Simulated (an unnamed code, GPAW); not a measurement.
# A C8 chain between two In chains: relaxation, then transmission at several levels, part 2 of 4

Wanted: T(E) of a C8 chain between two In chains at a relaxed geometry in two programs, beside the unrelaxed structure.

GPAW 26.7.0 and the unnamed code; unnamed-code plane waves; relaxation of the junction with the lead ends held (the session's first sound run).

So far. Step 2 (Relaxation): The relaxation lowered the energy of the cell by 0.949 eV.

## Step 3: Plane-wave reference (PBE)

A plane-wave run comes first: its basis does not favour the atoms, so it serves as the reference for the orbital bases.

This step: unnamed-code plane waves; Landauer transmission by layers, zero bias (unnamed code).

input.yaml

```yaml
crystal:
  lattice:
    - [9.0, 0.0, 0.0]
    - [0.0, 9.0, 0.0]
    - [0.0, 0.0, 45.4814]
  atoms:
    - { symbol: In, position: [0.5, 0.5, 0.0324308399] }
    - { symbol: In, position: [0.5, 0.5, 0.0972925196] }
    - { symbol: In, position: [0.5, 0.5, 0.1621541993] }
    - { symbol: In, position: [0.5, 0.5, 0.227015879] }
    - { symbol: In, position: [0.3860980095, 0.540166813, 0.2914858315] }
    - { symbol: In, position: [0.5383327478, 0.4826958609, 0.3545402985] }
    - { symbol: C, position: [0.4788467626, 0.5050117732, 0.4010188556] }
    - { symbol: C, position: [0.482059322, 0.5035781911, 0.4285040046] }
    - { symbol: C, position: [0.4817878522, 0.5038575486, 0.4580130289] }
    - { symbol: C, position: [0.4816734276, 0.5035123763, 0.4853931078] }
    - { symbol: C, position: [0.4815919141, 0.5039048336, 0.5147022169] }
    - { symbol: C, position: [0.4811518786, 0.5040326377, 0.5420820731] }
    - { symbol: C, position: [0.4809772785, 0.5043584355, 0.5715863304] }
    - { symbol: C, position: [0.477070609, 0.5061023786, 0.5990727781] }
    - { symbol: In, position: [0.5392332685, 0.4797241743, 0.6453202881] }
    - { symbol: In, position: [0.3907152035, 0.54389225, 0.7083942571] }
    - { symbol: In, position: [0.5, 0.5, 0.772984121] }
    - { symbol: In, position: [0.5, 0.5, 0.8378458007] }
    - { symbol: In, position: [0.5, 0.5, 0.9027074804] }
    - { symbol: In, position: [0.5, 0.5, 0.9675691601] }
kpoints:
  mp_grid: { grid: [1, 1, 2] }
hamiltonian:
  xc: pbe
scf:
  occupations: { method: fermi_dirac, width: 0.1 }
output:
  transmission:
    leads: [[0, 1]]
    e_range: [-2, 2]
    de: 0.025
    kmesh: [1, 1]
    reduced_basis: true
  write_potential: true
  write_density: true
  volumetric_format: npy
  elf: true
```

Command:

```console
$ dft run input.yaml --threads 4 --pin off --max-ram 8192MiB --backend cpu --events-out ev --progress --plain --runs-dir out
```

Numbers of over 12 decimals in the logs are rounded to 6 here.

Output:

```text
[...]
Crystal: 20 atoms, lattice volume = 3683.993 Å³
Basis set: ecut = 420 eV, 71941 PW (Γ)
Bands: 114, of which v1, the nominal top of the filled ones, is band 94 counted from 1 (93 counted from 0)
Symmetry: 1 space group operations
[...]
k-points: 2
[...]
SCF iter   1: F=—  HF=-69159.016012 eV  |F-HF|=—  |Δ(HF+E_count)|=         —  Δρ=1.99e-3  dr2=1.40e0  ethr=1.77e-3  ⟨swp⟩=6.5  Hψ=961  notcnv=0
[...]
SCF iter  12: F=-69158.945646 eV  HF=-69158.945646 eV  |F-HF|=8.43e-9  |Δ(HF+E_count)|=   2.33e-8  Δρ=4.29e-7  dr2=2.44e-8  ethr=5.32e-11  ⟨swp⟩=7.5  Hψ=579  notcnv=0
SCF 1 converged in 12 iterations: F = -69158.945646 eV  dr2 = 2.44e-8
[...]
transmission: 57 of 342 steps passed
transmission: 114 of 342 steps passed
[...]
transmission: 342 of 342 steps passed
WARN: The output density's exchange-correlation potential varies sharply where the density is thin. Do not read a vacuum level from v_tot or v_xc, or from such a field of the output density. On a cell that repeats whose density bears no net charge and no dipole along the vacuum's axis use v_es (v_loc + v_h of the components); under efield.dipole_correction with no amplitude use v_es + v_field, which holds any externa [...]
SCF converged after 12 iterations
Free energy (F): -69158.945646 eV
[...]
Internal energy: -69158.142602 eV  (E = F + TS)
E sigma→0 (E₀):  -69158.544124 eV
Entropy (-TS):   -0.803044 eV (-40.152 meV/atom)
Fermi energy:    -2.243204 eV
[...]
--- Band table (eV) ---
  k-point 0: bands = [... 90 lower, -2.4055, -2.3874, -2.3740, -2.2859, -2.2265, -2.1552, -2.0768, -1.9012, ... 16 higher]
  k-point 1: bands = [... 90 lower, -2.4594, -2.3848, -2.3698, -2.2971, -2.2337, -2.1274, -2.0176, -1.9637, ... 16 higher]
--- Transmission ---
  basis      : 717 plane waves across, 57 finite elements along
  points     : 1, standing for a mesh of 1 x 1
  filling    : by the input's occupations and mesh, since the crystals that have channels conduct as metals do. If one of these is a semiconductor, that mesh has misplaced its level
  energies   : 161 from -2.000000 to 2.000000 eV about the Fermi level, 0.025000 eV apart; the leads are filled to 0.000000 eV, and channels, transmission and decay are at 0.000000 eV
  crystal 0  : In1, at the sites [0, 1], period 2.9500 Å, over 23.60 Å; its Hamiltonian steps by up to 29.7 meV: too much for a lead, lay more layers or, if its atoms are ordered, name the step of that order
    offset         : up to 0.0000 Å between an atom of the period and one for which it stands
    filled         : 23.9 meV over the level at which it is neutral
    channels       : 3.000000e0 a spin
    conductance    : 2.8679e14 S/m² at 300 K; may be off by some 0.0 % by where its bands' edges are placed, 0.1 % from the distance to neutral
  junction   : crystal 0 to crystal 0, 0.00 to 42.53 Å
    transmission   : 1.321515e-1 a spin
    error estimate : 3.629503e-5 a spin from the reduction of the transverse basis, at the most 1.153681e-3 at 1.925000 eV
    conductance    : 1.2597e13 S/m² at 300 K (1.2598e13 on every other energy)
    error estimate : 0.0 % from the energy spacing and 0.0 % from band edges of the leads and from resonances (wavevectors taken as independent; lower de), 0.0 % from the reduction of the transverse basis, 29.3 % from the steps of its leads' Hamiltonians or their offsets (lay more layers), 11.9 % from the distance to neutral
    resistance     : 7.5896e-2 Ω µm² beyond half of each lead's own
```

Wall time 92 s (4 threads of Intel Xeon 6975P-C (Granite Rapids), shared host); peak memory 4.9 GiB; 3 min of CPU time.

Reading the cycles: dr2 is the Hartree energy of the density residual (eV), the measure of convergence; HF is the Harris–Foulkes estimate of the energy, which meets the free energy F at convergence.

This step gave:

```yaml
free_energy: -69158.9456 eV
lead_level: 0 eV from the Fermi level
transmission_at_the_fermi_level_one_spin: 0.1322
open_channels_of_the_lead_at_the_fermi_level_one_spin: 3
step_of_the_potential_along_the_lead: 29.7 meV
offset_of_the_lead: 0 Å
filling_of_the_lead_less_its_bulk_value_in_size: 23.9 meV
conductance: 0.1317 G₀
```

One spin. Transmission, zone mean against energy, zero at the Fermi level:

energy (eV), transmission, zone mean and a bar:
```
   -2.000       0.37 ######
   -1.900       0.00 
   -1.800       0.00 
   -1.700       0.00 
   -1.600       0.00 
   -1.500       0.00 
   -1.400       0.00 
   -1.300       0.00 
   -1.200       0.00 
   -1.100       0.00 
   -1.000       0.00 
   -0.900       0.00 
   -0.800       0.00 
   -0.700       0.00 
   -0.600       0.01 
   -0.500       0.01 
   -0.400       0.01 
   -0.300       0.01 
   -0.200       0.01 
   -0.100       0.06 #
    0.000       0.13 ##
    0.100       0.20 ###
    0.200       0.28 ####
    0.300       0.42 ######
    0.400       0.65 ##########
    0.500       0.95 ##############
    0.600       1.25 ###################
    0.700       1.53 #######################
    0.800       1.74 ##########################
    0.900       1.86 ############################
    0.975       1.88 ############################
    1.000       1.88 ############################
    1.100       1.82 ###########################
    1.200       1.74 ##########################
    1.300       1.69 ##########################
    1.400       1.72 ##########################
    1.500       1.81 ###########################
    1.600       1.93 #############################
    1.675       1.99 ##############################
    1.700       1.99 ##############################
    1.800       1.84 ############################
    1.900       1.52 #######################
    2.000       1.22 ##################
```

One spin. Table of open channels, zone mean by energy, zero at the Fermi level:

energy (eV), open channels, zone mean and a bar:
```
   -2.000       1.00 ##########
   -1.800       0.00 
   -1.600       0.00 
   -1.400       0.00 
   -1.200       1.00 ##########
   -1.000       1.00 ##########
   -0.800       1.00 ##########
   -0.600       1.00 ##########
   -0.400       1.00 ##########
   -0.200       1.00 ##########
    0.000       3.00 ##############################
    0.200       3.00 ##############################
    0.400       3.00 ##############################
    0.600       3.00 ##############################
    0.800       3.00 ##############################
    1.000       3.00 ##############################
    1.200       3.00 ##############################
    1.400       3.00 ##############################
    1.600       3.00 ##############################
    1.800       3.00 ##############################
    2.000       3.00 ##############################
```

Crystal 0, spin -, k parallel (0, 0); distinct values, listed up to 1.5 1/Å. The Im kz of the slowest decaying states by energy, zero at the Fermi level:

| energy (eV) | decay 1 (Å⁻¹) | decay 2 (Å⁻¹) | decay 3 (Å⁻¹) | decay 4 (Å⁻¹) |
| --- | --- | --- | --- | --- |
| -2.000 | 0.629 | 0.629 | 1.10 | 1.22 |
| -1.800 | 0.0357 | 0.595 | 0.596 | 1.08 |
| -1.600 | 0.0401 | 0.559 | 0.559 | 1.05 |
| -1.400 | 0.0320 | 0.520 | 0.520 | 1.03 |
| -1.200 | 0.477 | 0.477 | 0.999 | 1.13 |
| -1.000 | 0.429 | 0.429 | 0.971 | 1.11 |
| -0.800 | 0.374 | 0.374 | 0.943 | 1.08 |
| -0.600 | 0.309 | 0.309 | 0.914 | 1.06 |
| -0.400 | 0.224 | 0.224 | 0.884 | 1.03 |
| -0.200 | 0.0648 | 0.0666 | 0.853 | 1.01 |
| 0.000 | 0.821 | 0.979 | 1.10 | 1.10 |
| 0.200 | 0.788 | 0.951 | 1.08 | 1.08 |
| 0.400 | 0.753 | 0.923 | 1.05 | 1.05 |
| 0.600 | 0.717 | 0.894 | 1.03 | 1.03 |
| 0.800 | 0.678 | 0.863 | 1.01 | 1.01 |
| 1.000 | 0.637 | 0.832 | 0.981 | 0.981 |
| 1.200 | 0.594 | 0.799 | 0.956 | 0.956 |
| 1.400 | 0.547 | 0.765 | 0.930 | 0.930 |
| 1.600 | 0.495 | 0.730 | 0.902 | 0.903 |
| 1.800 | 0.438 | 0.692 | 0.872 | 0.875 |
| 2.000 | 0.372 | 0.653 | 0.840 | 0.847 |

Crystal 0, spin -, k parallel (0, 0). The Re kz of states that move upwards by energy, zero at the Fermi level:

| energy (eV) | channel 1 (Å⁻¹) | channel 2 (Å⁻¹) | channel 3 (Å⁻¹) |
| --- | --- | --- | --- |
| -2.000 | 1.06 | - | - |
| -1.800 | - | - | - |
| -1.600 | - | - | - |
| -1.400 | - | - | - |
| -1.200 | -1.04 | - | - |
| -1.000 | -1.01 | - | - |
| -0.800 | -0.989 | - | - |
| -0.600 | -0.967 | - | - |
| -0.400 | -0.947 | - | - |
| -0.200 | -0.927 | - | - |
| 0.000 | -0.907 | 0.205 | 0.205 |
| 0.200 | -0.888 | 0.298 | 0.299 |
| 0.400 | -0.869 | 0.369 | 0.370 |
| 0.600 | -0.851 | 0.430 | 0.430 |
| 0.800 | -0.833 | 0.483 | 0.483 |
| 1.000 | -0.815 | 0.532 | 0.532 |
| 1.200 | -0.798 | 0.577 | 0.578 |
| 1.400 | -0.780 | 0.620 | 0.620 |
| 1.600 | -0.763 | 0.661 | 0.661 |
| 1.800 | -0.746 | 0.700 | 0.700 |
| 2.000 | -0.730 | 0.738 | 0.738 |

The electrostatic potential energy of an electron (with the applied field's), less the Fermi level, planar mean oscillates, so the rows of the table below give means over windows of 1 Å about each position, cut where the curve ends. Its first 14 maxima inside the range that stand out by 2 % of the span (Å: eV): 3.0: 3.27, 6.0: 3.28, 8.8: 3.22, 11.8: 3.09, 14.8: 3.16, 17.5: 3.63, 18.9: 3.92, 20.2: 4.01, 21.5: 4.08, 22.7: 4.09, 24.0: 4.08, 25.3: 4.01, 26.6: 3.92, 28.0: 3.63. Its first 14 minima: 1.4: 1.56, 4.4: 1.56, 7.4: 1.54, 10.4: 1.43, 13.2: 1.38, 16.1: 1.57, 18.2: 3.10, 19.5: 3.29, 20.8: 3.38, 22.0: 3.42, 23.5: 3.42, 24.7: 3.38, 26.0: 3.29, 27.3: 3.10.

Table of electrostatic potential energy of an electron (with the applied field's), less the Fermi level, planar mean by z; means over each step:

z (Å), electrostatic potential energy of an electron (with the applied field's), less the Fermi level, planar mean (eV) and a bar from the least value:
```
        0       3.16 #####################
        1       2.11 ######
        2       2.18 #######
        3       3.17 #####################
        4       2.04 #####
        5       2.25 ########
        6       3.16 #####################
        7       1.97 ####
        8       2.30 #########
        9       3.08 ####################
       10       1.80 ##
       11       2.26 #########
       12       2.92 ##################
       13       1.66 
       14       2.36 ##########
       15       2.94 ##################
       16       1.77 ##
       17       2.92 ##################
       18       3.34 ########################
       19       3.64 ############################
       20       3.71 #############################
       21       3.65 ############################
       22       3.66 ############################
       23       3.77 ##############################
       24       3.80 ##############################
       25       3.68 ############################
       26       3.54 ##########################
       27       3.47 #########################
       28       3.43 #########################
       29       2.03 #####
       30       2.35 ##########
       31       2.96 ##################
       32       1.65 
       33       2.38 ##########
       34       2.87 #################
       35       1.65 
       36       2.57 #############
       37       2.95 ##################
       38       1.74 #
       39       2.73 ###############
       40       2.94 ##################
       41       1.73 #
       42       2.80 ################
       43       2.87 #################
       44       1.73 #
       45       2.78 ################
```

The valence density, planar mean oscillates, so the rows of the table below give means over windows of 2.98 Å about each position, cut where the curve ends. Its first 14 maxima inside the range that stand out by 2 % of the span (Å: e/Å³): 1.4: 0.143, 4.4: 0.144, 7.4: 0.144, 10.4: 0.143, 13.2: 0.143, 16.1: 0.141, 19.0: 0.0428, 21.6: 0.0419, 23.9: 0.0419, 26.4: 0.0428, 29.4: 0.141, 32.3: 0.143, 35.1: 0.143, 38.1: 0.144. Its first 14 minima: 3.0: 0.0117, 5.8: 0.0119, 8.8: 0.0120, 11.8: 0.0117, 14.6: 0.0125, 17.2: 0.0176, 20.2: 0.0340, 22.7: 0.0345, 25.3: 0.0340, 28.3: 0.0179, 30.8: 0.0125, 33.7: 0.0116, 36.7: 0.0120, 39.7: 0.0119.

The valence density, planar mean by z; means over each step:

| z (Å) | valence density, planar mean (e/Å³) |
| --- | --- |
| 1.49 | 0.0539 |
| 4.47 | 0.0540 |
| 7.45 | 0.0541 |
| 10.43 | 0.0540 |
| 13.41 | 0.0540 |
| 16.39 | 0.0563 |
| 19.37 | 0.0384 |
| 22.35 | 0.0387 |
| 25.33 | 0.0389 |
| 28.31 | 0.0580 |
| 31.29 | 0.0563 |
| 34.27 | 0.0545 |
| 37.25 | 0.0544 |
| 40.23 | 0.0543 |
| 43.21 | 0.0543 |

ELF in the ca plane at fractional y = 0.500, with atoms of In and C within 0.2 Å of it. It is the smooth field of the valence electrons, not physical close to the nuclei.

Values, 13 rows by 16 columns, each cell a mean:
```
0.00 0.00 0.00 0.00 0.00 0.00 0.00 0.00 0.01 0.01 0.00 0.00 0.00 0.00 0.00 0.00
0.00 0.00 0.00 0.00 0.00 0.00 0.00 0.00 0.10 0.33 0.24 0.02 0.00 0.00 0.01 0.02
0.00 0.00 0.00 0.00 0.00 0.00 0.01 0.01 0.23 0.64 0.64 0.10 0.01 0.05 0.11 0.10
0.03 0.06 0.02 0.05 0.05 0.02 0.07 0.06 0.29 0.57 0.75 0.20 0.02 0.18 0.33 0.30
0.26 0.39 0.24 0.34 0.33 0.23 0.38 0.30 0.25 0.32 0.63 0.24 0.07 0.35 0.38 0.33
0.65 0.75 0.66 0.69 0.69 0.65 0.73 0.68 0.23 0.09 0.47 0.24 0.20 0.43 0.27 0.22
0.52 0.63 0.63 0.46 0.46 0.63 0.64 0.56 0.34 0.16 0.39 0.26 0.27 0.41 0.18 0.09
0.67 0.76 0.69 0.68 0.68 0.68 0.75 0.74 0.40 0.25 0.38 0.25 0.16 0.37 0.30 0.26
0.34 0.48 0.32 0.42 0.42 0.31 0.49 0.59 0.23 0.15 0.39 0.31 0.24 0.34 0.31 0.28
0.05 0.09 0.04 0.08 0.07 0.04 0.13 0.20 0.05 0.06 0.40 0.48 0.38 0.32 0.14 0.15
0.00 0.01 0.00 0.01 0.01 0.00 0.02 0.03 0.01 0.03 0.29 0.55 0.47 0.19 0.04 0.04
0.00 0.00 0.00 0.00 0.00 0.00 0.00 0.00 0.00 0.01 0.11 0.27 0.22 0.05 0.01 0.01
0.00 0.00 0.00 0.00 0.00 0.00 0.00 0.00 0.00 0.00 0.01 0.03 0.03 0.01 0.00 0.00
```
Columns run along c (16.0 Å, from fractional 0.45 to 0.80 of the cell), rows up along a (9.0 Å). Atoms in or near the plane, at fractional coordinates: C at (0.46, 0.48), C at (0.49, 0.48), C at (0.51, 0.48), C at (0.54, 0.48), C at (0.57, 0.48), C at (0.60, 0.48), In at (0.65, 0.54), In at (0.77, 0.50).

Electrostatic potential energy in the ca plane at fractional y = 0.500, with atoms of In and C within 0.2 Å of it. With pseudopotentials it is smooth inside the atoms' cores, unlike the true potential.

Ten even steps from '0' (-47 eV) to '9' (2 eV), each cell a mean:
```
99999999999999999999999999999999999999999999
99999999999999999999999999999999999999999999
99999999999999999999999999999999999999999999
99999999999999999999999999999999999999999999
99999999999999999999999999999999999999999999
99999999999999999999999999999999999999999999
99999999999999999999999999999999999999999999
99999999999999999999999888899999999999999999
99999999999999999999998754578999999999988888
99999999999999999999998510148999999999875447
75576467557756765776687300027999989999851013
40021013002201410230157400037898777899730002
30011002001100300110048632258887434688840002
63255246325523642552379876688985101478863225
88888888888888888888899988899974000378987678
99999999999999999999999999999985212589998889
99999999999999999999999999999987645789999999
99999999999999999999999999999998888899999999
99999999999999999999999999999999999999999999
99999999999999999999999999999999999999999999
99999999999999999999999999999999999999999999
99999999999999999999999999999999999999999999
99999999999999999999999999999999999999999999
99999999999999999999999999999999999999999999
```
Columns run along c (16.0 Å, from fractional 0.45 to 0.80 of the cell; values clipped at the 3rd and 97th percentile), rows up along a (9.0 Å). Atoms in or near the plane, at fractional coordinates: C at (0.46, 0.48), C at (0.49, 0.48), C at (0.51, 0.48), C at (0.54, 0.48), C at (0.57, 0.48), C at (0.60, 0.48), In at (0.65, 0.54), In at (0.77, 0.50).

Valence density in the ca plane at fractional y = 0.500, with atoms of In and C within 0.2 Å of it. It is the smooth field of the valence electrons, not physical close to the nuclei.

Ten steps, logarithmic in the rise over the least value, from '0' (0 e/Å³) to '9' (10 e/Å³), each cell a mean:
```
00000000000000000000000000000000000000000000
00000000000000000000000000000000000000000000
00000000000000000000000000000000000000000000
00000000000000000000000000000000000000000000
00000000000000000000000000000000000000000000
00000000000000000000000000000000000000000000
00000000000000000000000000000000000000000000
00000000000000001122110000000000000000000000
11222110000000012344421111111000111100001110
23454311000000012578742222222222222222222222
35787521111111123689853344444444444444444444
36998632112221123689854556666666666666666666
36898532234543222467643566666666666666666666
24676422247875211233323455555555555555555555
12333212358985311111111233333333333333333333
01111111247874210000000111111111111111111111
00000001134543110000000000000000000000000000
00000000112221100000000000000000000000000000
00000000001110000000000000000000000000000000
00000000000000000000000000000000000000000000
00000000000000000000000000000000000000000000
00000000000000000000000000000000000000000000
00000000000000000000000000000000000000000000
00000000000000000000000000000000000000000000
```
Columns run along c (16.0 Å, from fractional 0.20 to 0.55 of the cell), rows up along a (9.0 Å). Atoms in or near the plane, at fractional coordinates: In at (0.23, 0.50), In at (0.35, 0.54), C at (0.40, 0.48), C at (0.43, 0.48), C at (0.46, 0.48), C at (0.49, 0.48), C at (0.51, 0.48), C at (0.54, 0.48).

The largest of the program's own error estimates on the conductance is 29 %. T at the Fermi level is 0.132; the potential still steps by 29.7 meV from one lead period to the next, more than the program accepts for a lead, so the cell is too short for a firm reference, and the program's own error estimates apply.

(Part 2 of 4 ends here.)

[Logs are printed without paths, hosts, clocks, repeated set-up lines and the standing remarks that a program may print on its own settings, such as how far it seeks lower states.]

[Hosts, paths, dates, database ids (printed as entryN), source tags and the programs' standing remarks are cut or masked in the printed files.]
